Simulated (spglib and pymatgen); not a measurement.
**Cu2GeS3: a form to analyse**

This cell was written in a non-standard basis with a shifted origin.

```
CELL_PARAMETERS angstrom
      1.38190     6.25431    -0.51575
      7.37279     3.87159    -0.03557
     -3.31519     2.69846    -3.08193
ATOMIC_POSITIONS crystal
  Cu 0.10294 0.53118 0.70665
  Cu 0.10314 0.19778 0.03985
  Ge 0.10304 0.86448 0.34256
  S  0.60304 0.36448 0.11413
  S  0.59958 0.03230 0.45290
  S  0.60650 0.69666 0.78162
```

Question: Find the space group, the conventional cell and the occupied Wyckoff positions.

Answer: Orthorhombic, point group mm2, Pearson symbol oI12; the primitive cell holds 6 atoms. Sites, in one of the equivalent choices of origin:

Space group Imm2 (No. 44); a = 3.745 Å, b = 11.107 Å, c = 5.270 Å, α = β = γ = 90.00°

| atom | site | symmetry | x | y | z |
|---|---|---|---|---|---|
| Cu | 4d | m.. | 0.0000 | 0.1667 | 0.2601 |
| Ge | 2b | mm2 | 0.0000 | 0.5000 | 0.2294 |
| S | 4d | m.. | 0.0000 | 0.3322 | 0.0041 |
| S | 2a | mm2 | 0.0000 | 0.0000 | 0.0010 |

Structure: Materials Project mp-1072589, relaxed with DFT. By spglib and pymatgen, symprec 0.01 Å.
